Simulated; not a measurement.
Input and output of a self-consistent single point for CuZn (P4mm, 2 atoms in the cell) (unnamed code).

Method of the run: PBE, PAW files (plane waves; the unnamed code).

```xyz
2
Lattice="2.9411 0.0000 0.0000 0.0000 2.9411 0.0000 0.0000 0.0000 2.9411" Properties=species:S:1:pos:R:3 pbc="T T T"
Zn     1.4706     1.4706     1.5206
Cu     0.0000     0.0000     0.0000
```

Reference input (self-consistent single point, DFT, PBE, plane waves, PAW files): basis.ecutwfc = 420 eV; kpoints.mp_grid.grid = 11 11 11; hamiltonian.xc = pbe; hamiltonian.pseudopotentials = {kind: paw} (the program's default PAW files); scf.occupations.method = gaussian; scf.occupations.width = 0.1 eV. This run's input differs from it in these lines:

Input for the unnamed code:
```diff
@@ -10,3 +10,3 @@
 basis:
-  ecutwfc: 420.0
+  ecutwfc: 840.0
 kpoints:
```

Output, abridged:

```
SCF iter   1: F=—  HF=-9946.293830 eV  |F-HF|=—  |Δ(HF+E_count)|=         —  Δρ=2.87e-1  dr2=1.40e1  ethr=3.10e-3  ⟨swp⟩=5.2  Hψ=12746  notcnv=0
all-band conjugate gradients solve this SCF's bands
preconditioner: auto → none
SCF iter   2: F=—  HF=-9945.032004 eV  |F-HF|=—  |Δ(HF+E_count)|=    1.26e0  Δρ=1.53e-1  dr2=4.38e0  ethr=3.10e-3  ⟨swp⟩=2.0  Hψ=4712  notcnv=0  defer=44
   [... lines left out ...]
SCF iter   7: F=—  HF=-9944.397145 eV  |F-HF|=—  |Δ(HF+E_count)|=   2.65e-4  Δρ=8.38e-4  dr2=1.29e-4  ethr=5.45e-6  ⟨swp⟩=1.2  Hψ=2488  notcnv=0  defer=53
SCF iter   8: F=—  HF=-9944.397125 eV  |F-HF|=—  |Δ(HF+E_count)|=   2.03e-5  Δρ=4.01e-5  dr2=2.57e-7  ethr=4.16e-7  ⟨swp⟩=2.0  Hψ=3011  notcnv=0  defer=53
SCF iter   9: F=—  HF=-9944.397117 eV  |F-HF|=—  |Δ(HF+E_count)|=   7.74e-6  Δρ=3.80e-6  dr2=1.52e-9  ethr=3.23e-10  ⟨swp⟩=8.3  Hψ=12132  notcnv=0
SCF iter  10: F=-9944.397117 eV  HF=-9944.397117 eV  |F-HF|=1.55e-10  |Δ(HF+E_count)|=  1.40e-10  Δρ=1.01e-6  dr2=2.50e-10  ethr=4.92e-12  ⟨swp⟩=1.9  Hψ=7054  notcnv=0
SCF 1 converged in 10 iterations: F = -9944.397117 eV  dr2 = 2.50e-10
Free energy (F): -9944.397117 eV
Internal energy: -9944.394534 eV  (E = F + TS)
E sigma→0 (E₀):  -9944.395826 eV
Entropy (-TS):   -0.002584 eV (-1.292 meV/atom)
Fermi energy:    14.271556 eV
--- Forces (eV/Å), atoms counted from 1 ---
  atom   1  Zn     0.00000000     0.00000000    -0.24599575
  atom   2  Cu    -0.00000000     0.00000000     0.24600607
--- Stress (GPa, compression-positive) ---
        2.738487       0.000000       0.000000
        0.000000       2.738487       0.000000
        0.000000       0.000000       2.604789
  P = ⅓ Tr σ = 2.6939 GPa (26.939 kbar)
  The stress holds the Pulay correction. Without it, at fixed plane waves, as pw.x and ABINIT print it: P = 2.6875 GPa
```

The run converged in 10 iterations. Against the reference run the free energy falls by 3.5 meV/atom, the pressure hardly changes (2.72 to 2.69 GPa) and the largest force stays at 0.246 eV/Å.

The starting cell has typed, rounded lattice constants, without a prior relaxation at this level. Its lattice was rescaled by up to half a per cent. One atom was moved a little off its site on purpose. Spin polarisation is off. The unnamed code's pressure includes its estimate of the finite-basis (Pulay) stress.
